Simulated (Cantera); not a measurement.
Source: NASA polynomial tables (part measured, part estimated), evaluated in Cantera. Values are per mole of reaction as written; species without (g) are pure solids or liquids, kept so even where they would boil at 1 bar.

Q: Between 523 and 823 K, where is each reaction favourable under standard conditions?
- 0.6667 B + F₂(g) = 0.6667 BF₃(g)
- 2 Li + F₂(g) = 2 LiF(g)
- 2 Cs + F₂(g) = 2 CsF

A: 
- 0.6667 B + F₂(g) = 0.6667 BF₃(g): ΔG° is -737 kJ at 523 K and -725 kJ at 823 K; it stays negative (K > 1). ΔH° is -759 kJ and ΔS° -42 J/K at 823 K.
- 2 Li + F₂(g) = 2 LiF(g): ΔG° is -752 kJ at 523 K and -785 kJ at 823 K; it stays negative (K > 1). ΔH° is -700 kJ and ΔS° 103 J/K at 823 K.
- 2 Cs + F₂(g) = 2 CsF: ΔG° is -1004 kJ at 523 K and -944 kJ at 823 K; it stays negative (K > 1). ΔH° is -1104 kJ and ΔS° -195 J/K at 823 K.
